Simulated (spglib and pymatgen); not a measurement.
Space group Pnma (No. 62); a = 8.9643 Å, b = 4.1081 Å, c = 11.7776 Å, α = 90.00°, β = 90.00°, γ = 90.00°

| atom | site | symmetry | x | y | z |
|---|---|---|---|---|---|
| Ni | 4c | .m. | 0.0865 | 0.2500 | 0.4823 |
| Bi | 4c | .m. | 0.3044 | 0.2500 | 0.1096 |
| Bi | 4c | .m. | 0.3729 | 0.2500 | 0.4182 |
| Bi | 4c | .m. | 0.0962 | 0.7500 | 0.3295 |

Task: Generate every atomic position in the conventional cell.

Result: 16 atoms, in fractional coordinates:

```tsv
atom	x	y	z
Ni	0.0865	0.2500	0.4823
Ni	0.4135	0.7500	0.9823
Ni	0.5865	0.2500	0.0177
Ni	0.9135	0.7500	0.5177
Bi	0.1956	0.7500	0.6096
Bi	0.3044	0.2500	0.1096
Bi	0.6956	0.7500	0.8904
Bi	0.8044	0.2500	0.3904
Bi	0.1271	0.7500	0.9182
Bi	0.3729	0.2500	0.4182
Bi	0.6271	0.7500	0.5818
Bi	0.8729	0.2500	0.0818
Bi	0.0962	0.7500	0.3295
Bi	0.4038	0.2500	0.8295
Bi	0.5962	0.7500	0.1705
Bi	0.9038	0.2500	0.6705
```

Coordinates from mp-23179 of the Materials Project (computed, not measured). Analysis: spglib and pymatgen, 0.01 Å.
